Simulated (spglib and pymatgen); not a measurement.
# KSi: a form to analyse

An unreduced description of a crystal follows.

```yaml
crystal:
  lattice:
    - [-10.58677, 0.00000, 0.00000]
    - [5.29338, 5.29338, 8.60894]
    - [5.29338, 5.29338, -8.60894]
  atoms:
    - { symbol: K, position: [0.17709, 0.26344, 0.42364] }
    - { symbol: K, position: [0.07006, 0.51004, 0.92024] }
    - { symbol: K, position: [0.78412, 0.01004, 0.42024] }
    - { symbol: K, position: [0.67709, 0.01344, 0.67364] }
    - { symbol: K, position: [0.17709, 0.50664, 0.66684] }
    - { symbol: K, position: [0.78412, 0.36707, 0.27727] }
    - { symbol: K, position: [0.28412, 0.01004, 0.42024] }
    - { symbol: K, position: [0.57006, 0.51004, 0.92024] }
    - { symbol: K, position: [0.42029, 0.00664, 0.16684] }
    - { symbol: K, position: [0.93389, 0.76344, 0.92364] }
    - { symbol: K, position: [0.57006, 0.65301, 0.56321] }
    - { symbol: K, position: [0.07006, 0.15301, 0.06321] }
    - { symbol: K, position: [0.67709, 0.25664, 0.91684] }
    - { symbol: K, position: [0.43389, 0.51344, 0.17364] }
    - { symbol: K, position: [0.28412, 0.86707, 0.77727] }
    - { symbol: K, position: [0.92029, 0.75664, 0.41684] }
    - { symbol: Si, position: [0.33512, 0.74504, 0.30686] }
    - { symbol: Si, position: [0.71350, 0.27504, 0.53362] }
    - { symbol: Si, position: [0.64068, 0.83701, 0.89883] }
    - { symbol: Si, position: [0.14068, 0.24504, 0.80686] }
    - { symbol: Si, position: [0.21350, 0.68307, 0.44165] }
    - { symbol: Si, position: [0.14068, 0.48863, 0.24721] }
    - { symbol: Si, position: [0.51906, 0.77504, 0.03362] }
    - { symbol: Si, position: [0.51906, 0.33701, 0.39883] }
    - { symbol: Si, position: [0.83512, 0.89666, 0.15524] }
    - { symbol: Si, position: [0.21350, 0.12342, 0.68524] }
    - { symbol: Si, position: [0.64068, 0.39666, 0.65524] }
    - { symbol: Si, position: [0.71350, 0.03145, 0.09327] }
    - { symbol: Si, position: [0.01906, 0.62342, 0.18524] }
    - { symbol: Si, position: [0.83512, 0.53145, 0.59327] }
    - { symbol: Si, position: [0.33512, 0.18307, 0.94165] }
    - { symbol: Si, position: [0.01906, 0.98863, 0.74721] }
```

**Question.** Reduce this cell to its standard setting and name the space group.

**Answer.** Tetragonal, point group 4/mmm, Pearson symbol tI64; the primitive cell holds 32 atoms. Sites, in one of the equivalent choices of origin:

Space group I4₁/acd, origin choice 1 (No. 142); a = 10.587 Å, b = 10.587 Å, c = 17.218 Å, α = 90.00°, β = 90.00°, γ = 90.00°

```json
[
 {"atom": "K", "site": "16e", "symmetry": ".2.", "x": "0.2500", "y": "0.1430", "z": "0.1250"},
 {"atom": "K", "site": "16f", "symmetry": "..2", "x": "0.1216", "y": "0.1216", "z": "0.7500"},
 {"atom": "Si", "site": "32g", "symmetry": "1", "x": "0.0608", "y": "0.4028", "z": "0.2008"}
]
```

Structure: Materials Project mp-1201508, relaxed with DFT. Analysis: spglib and pymatgen, 0.01 Å.
